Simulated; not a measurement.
Input:

Input for the program:
```yaml
crystal:
  periodic: [false, false, false]
  atoms:
    - {symbol: C, position_ang: [-1.73209992, -0.03807944, 0.20717380]}
    - {symbol: C, position_ang: [-0.41943778, -0.00922115, 0.05016831]}
    - {symbol: Cl, position_ang: [0.55798338, -1.43856173, 0.04393521]}
    - {symbol: Cl, position_ang: [0.46903202, 1.46114021, -0.16677494]}
    - {symbol: H, position_ang: [-2.30348914, 0.87811506, 0.20466772]}
    - {symbol: H, position_ang: [-2.24654642, -0.97814555, 0.33955502]}
basis:
  gaussian:
    orbitals: def2-TZVPD
hamiltonian:
  xc: {name: PBE0}
total_charge: 1
magnetization: {spin_polarized: true, initial_magnetization: 1}
```

Problem. What final total energy does it print?

Solution. -997.08693 Eh (PBE0/def2-TZVPD). The basis has 184 functions.

This state (charge 1, doublet) is run at the relaxed geometry of the species with charge 0 and multiplicity 1.
